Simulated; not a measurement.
Related cells compared by their volume per atom.

Cell A: SiS2 (Ibam), 6 atoms in the cell, k-point mesh 8×8×8 on the run's own vectors.
```xyz
6
Lattice="0.0000 0.0000 5.5267 5.4221 0.0000 0.0000 -2.7111 4.7693 -2.7633" Properties=species:S:1:pos:R:3 pbc="T T T"
Si     2.7111     4.7693     1.3817
Si     0.0000     0.0000     1.3817
S      1.1757     1.1379     0.0000
S      1.5354     3.6314     2.7633
S     -1.5354     3.6314     0.0000
S      4.2464     1.1379     2.7633
```

Cell B: SiS2 (I-42d), 6 atoms in the cell; this is a cell whose start was taken from, or built on, an entry of a structure database, and that this text hasn't matched to a measured one, k-point mesh 8×8×8 on the run's own vectors.
```
CELL_PARAMETERS angstrom
      5.39726     0.00000     0.00000
      0.00000     5.39726     0.00000
     -2.69863    -2.69863     4.38202
ATOMIC_POSITIONS crystal
  Si 0.25000 0.75000 0.50000
  Si 0.00000 0.00000 0.00000
  S  0.62500 0.64280 0.75000
  S  0.89280 0.37500 0.25000
  S  0.12500 0.10720 0.75000
  S  0.35720 0.87500 0.25000
```

Cell C: SiS2 (P3₂21), 9 atoms in the cell; this is a structure built by hand that this text hasn't matched to a measured one, k-point mesh 6×6×6 on the run's own vectors.
```
S2Si
1.0
    5.65779     0.00000     0.00000
   -2.82890     4.89979     0.00000
    0.00000     0.00000     6.76022
Si S
3 6
Direct
  0.00000   0.45166   0.33333
  0.54834   0.54834   0.00000
  0.45166   0.00000   0.66667
  0.04453   0.68286   0.59629
  0.31714   0.36167   0.26296
  0.63833   0.95547   0.92962
  0.68286   0.04453   0.40371
  0.36167   0.31714   0.73704
  0.95547   0.63833   0.07038
```

Cell D: SiS2 (P2₁/c), 12 atoms in the cell; this is a cell whose start was taken from, or built on, an entry of a structure database, and that this text hasn't matched to a measured one, k-point mesh 6×6×4 on the run's own vectors.
```yaml
crystal:
  lattice:
    - [-1.38818, 0.00000, 5.65542]
    - [6.15591, 0.00000, -0.02032]
    - [0.00000, 7.71782, 0.00000]
  atoms:
    - { symbol: Si, position: [0.62141, 0.12445, 0.36472] }
    - { symbol: Si, position: [0.37859, 0.87555, 0.63528] }
    - { symbol: Si, position: [0.87859, 0.87555, 0.86472] }
    - { symbol: Si, position: [0.12141, 0.12445, 0.13528] }
    - { symbol: S, position: [0.51040, 0.23057, 0.60928] }
    - { symbol: S, position: [0.48960, 0.76943, 0.39072] }
    - { symbol: S, position: [0.98960, 0.76943, 0.10928] }
    - { symbol: S, position: [0.01040, 0.23057, 0.89072] }
    - { symbol: S, position: [0.49749, 0.25629, 0.13666] }
    - { symbol: S, position: [0.50251, 0.74371, 0.86334] }
    - { symbol: S, position: [0.00251, 0.74371, 0.63666] }
    - { symbol: S, position: [0.99749, 0.25629, 0.36334] }
```

Plane-wave PAW calculations with the program, its default PAW set. Each column's cells are at rest at that level. No structure search was made; lower ones may exist. The meshes named are those of the closing points.

Values (Å³):

```csv
system,PBE+D3(BJ),r2SCAN+D4 (own geometry)
A,23.82,24.60
B,21.28,21.75
C,20.82,21.23
D,22.37,23.07
```

With PBE+D3(BJ) the value is lowest for C and highest for A. With r2SCAN+D4 (own geometry) the value is lowest for C and highest for A.
